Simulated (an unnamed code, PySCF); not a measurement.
Reaction (SMILES): C=C1CC1 + 5 [H][H] (H2) → 4 C (CH4)
Structures are relaxed separately at B3LYP-D3(BJ)/def2-TZVP in the unnamed code.
Geometry of the first species:
```
C
C 1 1.3155
H 2 1.0836 1 121.33
H 2 1.0836 3 117.34 1 -180.00
C 1 1.4618 2 148.28 3 -180.00
H 5 1.0841 1 118.81 2 73.51
H 5 1.0841 6 114.33 1 148.44
C 1 1.4618 2 148.28 3 0.00
H 8 1.0841 1 118.81 2 -73.51
H 8 1.0841 9 114.33 1 -148.44
```
Charge 0, spin multiplicity 1.

Property: energy of full hydrogenation (0 K, with B3LYP-D3(BJ) harmonic zero-point energies from PySCF), in kJ/mol. Cores are frozen in the correlated levels unless marked. No spin-orbit coupling. Non-relativistic. CBS(X,Y): correlation extrapolated as X^-3; Hartree-Fock from the larger set. [CCSD(T)-MP2]/basis is that difference in the basis named.

```tsv
level	program	energy of full hydrogenation (kJ/mol)
HF/aug-cc-pVDZ	unnamed code	-541.8
HF/cc-pVTZ	unnamed code	-533.0
RI-HF/aug-cc-pVQZ	unnamed code	-529.8
RI-HF/cc-pVQZ	unnamed code	-530.4
BLYP-D3(BJ)/def2-TZVPD	unnamed code + dftd3	-440.7
BLYP-D4/def2-TZVPD	unnamed code + dftd4	-437.1
B3LYP/def2-TZVPD	unnamed code	-480.8
```

**Question.** Predict the RI-MP2/CBS(cc-pVTZ,cc-pVQZ)+[CCSD(T)-MP2]/cc-pVTZ result (unnamed code).

**Answer.** -477.0 kJ/mol, so B3LYP/def2-TZVPD differs from it by -3.8 kJ/mol.
